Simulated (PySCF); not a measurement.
Gas-phase reaction: GeH₂ + 4 OH ⇌ Ge(OH)₄ + H₂

Method: PySCF energies (xtb for GFN2) plus ideal-gas RRHO corrections (1 bar). † marks an energy on the PBE0/def2-TZVP geometry and frequencies; other levels use their own. CCSD(T) freezes the core. 6-31G* has spherical d functions here. Open shells (unrestricted): OH (multiplicity 2); the rest are closed-shell singlets. GFN2 has no spin-polarisation term. Spin-orbit splitting is ignored; it lowers the true energy and changes the entropy of OH. Ge: all electrons, no relativistic terms. GeH₂, Ge(OH)₄: computed as isolated molecules; such fragments, hydroxides, amides, oligomers or adducts are transient or little studied in the gas. CCSD(T) isn't extrapolated to the basis-set limit.

```csv
level,"ΔH°(298 K), kJ"
CCSD(T)/def2-SVP†,…
CCSD(T)/def2-TZVPP†,…
GFN2-xTB,-1751
HF/6-31G*,-884
M06-2X/def2-TZVP†,-1466
PBE/def2-TZVP†,…
r2SCAN/def2-TZVP†,…
LDA/def2-TZVP†,-1674
ωB97X-V/def2-TZVP†,-1395
```

Task: What belongs in the gaps?

Result: 
- CCSD(T)/def2-SVP†, ΔH°(298 K), kJ: -1315
- CCSD(T)/def2-TZVPP†, ΔH°(298 K), kJ: -1392
- PBE/def2-TZVP†, ΔH°(298 K), kJ: -1399
- r2SCAN/def2-TZVP†, ΔH°(298 K), kJ: -1383
